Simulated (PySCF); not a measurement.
Gas-phase reaction: 3 C₃H₅ (allyl) ⇌ 3 CH₃ + C₆H₆

Energies from PySCF, thermal terms from the rigid-rotor harmonic-oscillator model, ideal gas at 1 bar. 'Table' is the NASA 1993 thermochemical table (part measured, part estimated). † marks an energy on the PBE0/def2-TZVP geometry and frequencies; other levels use their own. MP2 and CCSD(T) freeze the core. 6-31G* has spherical d functions here. Open shells (unrestricted): C₃H₅ (allyl) (multiplicity 2), CH₃ (multiplicity 2); the rest are closed-shell singlets. B3LYP is the form with VWN-RPA correlation. MP2 isn't extrapolated to the basis-set limit. CCSD(T) isn't extrapolated to the basis-set limit. The table's entry may be an old estimate for C₃H₅ (allyl) (not checked at source). Warning, spin contamination: C₃H₅ (allyl) (CCSD(T)/def2-SVP†, HF/def2-TZVP†, MP2/def2-TZVPP†).

```tsv
level	ΔH°(298 K), kJ
table	16.6
B3LYP/6-31G*	31.0
CCSD(T)/def2-SVP†	?
HF/def2-TZVP†	?
MP2/def2-TZVPP†	-97.3
PBE/def2-SVP	?
PBE/def2-TZVP†	36.9
PBE0/def2-SVP†	?
```

### Question
Complete the blanks.

### Answer

- CCSD(T)/def2-SVP†, ΔH°(298 K), kJ: 6.6
- HF/def2-TZVP†, ΔH°(298 K), kJ: 42.8
- PBE/def2-SVP, ΔH°(298 K), kJ: 39.9
- PBE0/def2-SVP†, ΔH°(298 K), kJ: 24.2
